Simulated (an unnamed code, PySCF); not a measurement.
Gas-phase reaction (SMILES): [Br][Ge]([Br])([Br])[Br] + 4 [H][H] (H2) → 4 Br (HBr) + [GeH4] (GeH4); energy of full hydrogenation.

Structures are relaxed separately at B3LYP-D3(BJ)/def2-TZVP in the unnamed code. Valence correlation only, unless marked. No spin-orbit coupling. The frozen core is the preceding noble-gas configuration, with the filled d and f shells of earlier blocks. No relativistic terms. CBS marks a two-point X^-3 extrapolation of the correlation energy; Hartree-Fock from the larger set. Thermal terms are rigid-rotor harmonic-oscillator values from B3LYP-D3(BJ) frequencies (unnamed code or PySCF) at 298.15 K and 1 atm. 1 Eh = 627.5095 kcal/mol.

| species | E, CCSD(T)/CBS(cc-pVTZ,cc-pVQZ) (unnamed code) (Eh) | E, r2SCAN-D4/def2-TZVPD (unnamed code + dftd4) (Eh) | H - E (Eh) | G - E (Eh) |
|---|---|---|---|---|
| [Br][Ge]([Br])([Br])[Br] | -12366.43504 | -12373.74996 | 0.01301 | -0.03220 |
| [H][H] (H2) | -1.17450 | -1.17100 | 0.01336 | -0.00144 |
| Br (HBr) | -2573.28320 | -2574.74145 | 0.00927 | -0.01328 |
| [GeH4] (GeH4) | -2077.90558 | -2079.37415 | 0.03354 | 0.00887 |

**Question.** Work out ΔE and ΔH, ΔG, ΔS and the equilibrium constant at 298.15 K at the first level, then ΔH at the second.

**Answer.** 
1. ΔE = [4×(-2573.28320) + (-2077.90558)] - [(-12366.43504) + 4×(-1.17450)] = 0.09466 Eh = 59.4 kcal/mol at CCSD(T)/CBS(cc-pVTZ,cc-pVQZ).
2. The terms H - E add up to 0.00417 Eh, so ΔH = (0.09466 + (0.00417))×627.5095 = 62.0 kcal/mol.
3. The terms G - E add up to -0.00629 Eh, so ΔG = 55.5 kcal/mol, and ΔS = (0.00417 - (-0.00629))×627509.5/298.15 = 22.0 cal/(mol K).
4. log10 K = -ΔG/(RT ln 10) = -40.7, with RT ln 10 = 1.3642 kcal/mol.
5. With ΔH and ΔS taken as constant, ΔG changes sign near ΔH/ΔS = 2820 K, a rough figure that leaves out heat capacities.
6. At r2SCAN-D4/def2-TZVPD the same steps give ΔE = 59.0 and ΔH = 61.6 kcal/mol, a shift of -0.4 from the first level.
7. These values are not checked against measurement here, since the tables used lack a sound gas-phase enthalpy of formation for at least one species.
